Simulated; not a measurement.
**Worked example: self-consistent single point of MnTlCuSe2 (I-4m2, 5 atoms in the cell) in the unnamed code**

Level of theory: PBEsol, default PAW files made with PBE (plane waves; the unnamed code).

This input was run:

Input for the unnamed code:
```yaml
# MnTlCuSe2
crystal:
  lattice:
    - [-2.01229000, 2.01229000, 7.15832500]
    - [2.01229000, -2.01229000, 7.15832500]
    - [2.01229000, 2.01229000, -7.15832500]
  atoms:
    - { symbol: Mn, position: [0.75000000, 0.25000000, 0.50000000], spin: 4.0 }
    - { symbol: Tl, position: [0.00000000, 0.00000000, 0.00000000] }
    - { symbol: Cu, position: [0.25000000, 0.75000000, 0.50000000] }
    - { symbol: Se, position: [0.64150000, 0.64150000, 0.00000000] }
    - { symbol: Se, position: [0.35850000, 0.35850000, 0.00000000] }
kpoints:
  mp_grid: { grid: [5, 5, 5] }
hamiltonian:
  xc: pbesol
  pseudopotentials: { kind: paw }
magnetization:
  spin_polarized: true
scf:
  occupations: { method: gaussian, width: 0.1 }
output:
  forces: true
  eigenvalues: true
  stress: true
```

Output, abridged:

```
WARN basis.ecutwfc = 420 eV, the default
WARN dft: RAYON_NUM_THREADS=1 ignored (pool sized by the plan → 1); use --threads N
basis.fft_grid_basis auto: the FFT boxes are laid along the combinations [[1, 0, 1], [0, 1, 1], [0, 0, 1]] of the cell's own vectors, 4.025, 4.025 and 7.703 Å …
Pseudopotentials: kind: paw
Pseudopotential: Mn, paw, valence charge 15
Pseudopotential: Tl, paw, valence charge 13
Pseudopotential: Cu, paw, valence charge 19
Pseudopotential: Se, paw, valence charge 16
Crystal: 5 atoms, lattice volume = 115.945 Å³
Basis set: ecut = 420 eV, 2251 PW (Γ), FFT grids on a1+a3, a2+a3, a3, exchange–correlation on 54×54×108 points (8 copies of the dense FFT grid, shifted against one another)
Bands: 50, of which v1, the nominal top of the filled ones, is band 40 counted from 1 (39 counted from 0)
Symmetry: 8 space group operations
Space group: I-4m2 (ITA 119), of the structure as read, at distance tolerance 4.9e-5 Å
Magnetic group: BNS 119.315 (UNI 975), of the structure as read, at distance tolerance 4.9e-5 Å
k-points: 18 of 125 (time reversal used)
PAW frozen core: Mn, regenerated for the run's functional, and the local potential with it
PAW frozen core: Tl, regenerated for the run's functional, and the local potential with it
PAW frozen core: Cu, regenerated for the run's functional, and the local potential with it
PAW frozen core: Se, regenerated for the run's functional, and the local potential with it
Initial density: superposition of atomic densities (chi_scale 0.1, normalization cell, long waves kept (reshape's long-wave potential 0.03 eV rms))
Starting moments: Σ|m| = 4 μB on 1 of 5 sites
Initial wavefunctions: pseudopotential atomic-orbital guess
Eigensolver: davidson
Functional: x = pbesol(κ = 0.804, μ = 0.12345679012345678), c = pbesol(β = 0.046)
SCF iter   1: F=—  HF=-32603.990818 eV  |F-HF|=—  |Δ(HF+E_count)|=         —  Δρ=8.80e-2 (↑6.91e-2 ↓8.80e-2)  dr2=3.16e1  dr2_m=1.36e-1  M=3.863 μB ∫|m|=3.899 μB  β_m=0.30  ethr=3.10e-3  ⟨swp⟩=6.4  Hψ=6180  notcnv=0  defer=3
Mixer restart at iter 1: flushing history
all-band conjugate gradients solve this SCF's bands
preconditioner: auto → Kerker (q_TF=auto, 2.559 Å⁻¹)
spin=Collinear: Kerker preconditioning applied to the charge; magnetization (m = ρ↑ − ρ↓) channel mixes plain (no charge-response kernel on spin).
SCF iter   2: F=—  HF=-32604.231806 eV  |F-HF|=—  |Δ(HF+E_count)|=   2.41e-1  Δρ=3.38e-2 (↑3.38e-2 ↓2.80e-2)  dr2=5.30e0  dr2_m=7.04e-2  M=4.491 μB ∫|m|=4.509 μB  β_m=0.30  ethr=3.10e-3  ⟨swp⟩=3.2  Hψ=4019  notcnv=0  defer=130
   [... lines left out ...]
SCF iter  13: F=—  HF=-32602.892308 eV  |F-HF|=—  |Δ(HF+E_count)|=   1.26e-5  Δρ=2.84e-5 (↑2.62e-5 ↓2.84e-5)  dr2=2.95e-6  dr2_m=6.61e-8  M=4.953 μB ∫|m|=4.986 μB  β_m=0.91  ethr=1.36e-7  ⟨swp⟩=2.0  Hψ=2076  notcnv=0  defer=135
SCF iter  14: F=—  HF=-32602.892305 eV  |F-HF|=—  |Δ(HF+E_count)|=   2.62e-6  Δρ=1.22e-5 (↑1.21e-5 ↓1.22e-5)  dr2=8.44e-7  dr2_m=1.12e-8  M=4.953 μB ∫|m|=4.986 μB  β_m=0.95  ethr=3.73e-9  ⟨swp⟩=1.2  Hψ=1809  notcnv=0  defer=135
SCF iter  15: F=—  HF=-32602.892305 eV  |F-HF|=—  |Δ(HF+E_count)|=   3.94e-8  Δρ=7.08e-6 (↑5.22e-6 ↓7.08e-6)  dr2=1.56e-7  dr2_m=1.83e-9  M=4.953 μB ∫|m|=4.986 μB  β_m=0.98  ethr=1.07e-9  ⟨swp⟩=2.0  Hψ=2317  notcnv=0  defer=135
SCF iter  16: F=-32602.892305 eV  HF=-32602.892305 eV  |F-HF|=3.81e-8  |Δ(HF+E_count)|=   5.36e-9  Δρ=4.57e-6 (↑1.64e-6 ↓4.57e-6)  dr2=5.13e-8  dr2_m=2.92e-9  M=4.953 μB ∫|m|=4.986 μB  ethr=1.27e-10  ⟨swp⟩=9.5  Hψ=6912  notcnv=0
SCF 1 converged in 16 iterations: F = -32602.892305 eV  dr2 = 5.13e-8
SCF converged after 16 iterations
Magnetization: 4.9534 μB (41.9767 up, 37.0233 down)
Absolute magnetization: 4.9780 μB (∫|ρ↑−ρ↓|, with the PAW one-centre terms)
Spin contamination: 0.0303 ħ² per cell (⟨S²⟩ above its minimum at these occupations)
Per-site moments (μB) at R_I (Å): [(3.9958154144282743, 1.0486126093505663), (0.047072606546353625, 1.4409488789345908), (0.13038682791261905, 1.0486126093505663), (0.09506630120875213, 1.0486126093505668), (0.09506630120875184, 1.0486126093505663)]
Free energy (F): -32602.892305 eV
Harris-Foulkes:  -32602.892305 eV  (|F-HF|=3.81e-8)
Internal energy: -32602.888412 eV  (E = F + TS)
E sigma→0 (E₀):  -32602.890359 eV
Entropy (-TS):   -0.003893 eV (-0.779 meV/atom)
Fermi energy:    9.578153 eV
--- Per-component energies (eV) ---
  E_band       = -1553.884156
  E_kinetic    = 1168.242730
  E_local      = -15401.486591  (includes V_loc(G=0)·N_el)
  E_nonlocal   = -213.029883
  E_hartree    = 7045.081023
  E_xc         = -633.320507
  E_vxc        = -593.250900  (∫ρ·V_xc dr)
  E_paw        = -16661.318448  (= ΣΔE_a)
  E_vpaw       = -604.515066  (= ΣTr[D̂ρ^β])
  E_aug_tail   = -0.000958  (compensation charges beyond the density's cutoff)
  E_ewald      = -7909.486796
  E_core_change = 2.431018  (= ΣΔE_core)
  E_smearing   = -0.003893  (= −TS)
  E_closure    = 0.000000  (closes the sum)
  Σ components = -32602.892305   (vs F -32602.892305, Δ=0.00e0)
--- Forces (eV/Å), atoms counted from 1 ---
  atom   1  Mn     0.00000000    -0.00000000    -0.00000000
  atom   2  Tl    -0.00000000     0.00000000     0.00000000
  atom   3  Cu    -0.00000000    -0.00000000     0.00000000
  atom   4  Se     0.00000000    -0.00000000     0.30807089
  atom   5  Se    -0.00000000    -0.00000000    -0.30807089
  max |Σ_I F_I| component: 6.29e-18 eV/Å
--- Stress (GPa, compression-positive) ---
       -2.860789       0.000000      -0.000000
        0.000000      -2.860789       0.000000
       -0.000000       0.000000      -3.512511
  P = ⅓ Tr σ = -3.0780 GPa (-30.780 kbar)
  The stress holds the Pulay correction. Without it, at fixed plane waves, as pw.x and ABINIT print it: P = -3.1140 GPa
--- Band table (eV; the first three rows and the last of 36) ---
  k-point 0 ↑: bands = ["-102.5809", "-71.7190", "-60.1505", "-60.1505", "-60.0694", "-40.6351", "-40.5868", "-40.5868", "-38.3669", "-38.3669", "-38.3658", "-38.3655", "-38.3443", "-38.3443", "-38.3436", "-38.3436", "-38.3371", "-38.3364", [...]
  k-point 1 ↑: bands = ["-102.5809", "-71.7190", "-60.1506", "-60.1505", "-60.0694", "-40.6351", "-40.5871", "-40.5871", "-38.3669", "-38.3669", "-38.3656", "-38.3654", "-38.3448", "-38.3443", "-38.3436", "-38.3436", "-38.3370", "-38.3365", [...]
  k-point 2 ↑: bands = ["-102.5809", "-71.7189", "-60.1506", "-60.1506", "-60.0694", "-40.6351", "-40.5875", "-40.5875", "-38.3670", "-38.3669", "-38.3653", "-38.3652", "-38.3455", "-38.3444", "-38.3437", "-38.3437", "-38.3367", "-38.3366", [...]
  k-point 17 ↓: bands = ["-102.4041", "-67.3552", "-59.9732", "-59.9732", "-59.9108", "-38.3436", "-38.3435", "-38.3419", "-38.3417", "-38.3335", "-38.3333", "-38.3229", "-38.3229", "-38.3228", "-38.3220", "-36.3155", "-36.3142", "-36.3090", [...]
```

The run converged in 16 iterations.

The starting cell comes from a database of computed structures (which also holds hypothetical and non-ambient phases and stackings), without a prior relaxation at this level. Spin-orbit coupling is off. With one magnetic atom in the cell only a parallel order is possible. With a pressure of about -3 GPa the cell is away from its equilibrium volume at this level. The unnamed code's pressure includes its estimate of the finite-basis (Pulay) stress.

Cost on one core of a shared machine: roughly 40 s.
